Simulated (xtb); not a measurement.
C3H7Ga, SMILES [GaH]([CH]=C)[CH3]. All values are semi-empirical tight-binding results from xtb (GFN2-xTB unless named), good for trends rather than for accurate numbers. The structure is a stationary point at GFN2-xTB. The structure was generated by enumeration; whether it is a known compound was not checked. One conformer was computed; it need not be the lowest.

Optimised geometry:

Bonded distances (Å): Ga1–H2 1.596, Ga1–C3 2.033, Ga1–C7 2.019, C3–H4 1.094, C3–H5 1.095, C3–H6 1.095, C7–C8 1.329, C7–H9 1.090, C8–H10 1.083, C8–H11 1.086. Angles (°): H2–Ga1–C3 120.7, H2–Ga1–C7 111.1, C3–Ga1–C7 128.1, Ga1–C3–H4 111.4, Ga1–C3–H5 111.5, Ga1–C3–H6 110.7, H4–C3–H5 107.2, H4–C3–H6 107.9, H5–C3–H6 107.9, Ga1–C7–C8 117.5, Ga1–C7–H9 123.5, C8–C7–H9 119.0, C7–C8–H10 123.8, C7–C8–H11 120.3, H10–C8–H11 115.9.

For metal compounds this method's bond lengths and energies can be far off.

* **point group as xtb finds it**: Cs
* **orbital gap**: 4.09 eV
* **zero-point energy**: 49.2 kcal/mol
* **G − E(el) at 298.15 K (modified RRHO)**: 29.3 kcal/mol

Task: Give the atomic charges and the Wiberg bond orders between heavy atoms. (The exact figures need the calculation; the answer reports its results.)

Result: charges (e) Ga1 0.06, H2 -0.10, C3 -0.16, H4 0.06, H5 0.06, H6 0.07, C7 -0.09, C8 -0.06, H9 0.05, H10 0.04, H11 0.07. Bond orders Ga1–C3 0.95, Ga1–C7 0.87, C7–C8 1.94.
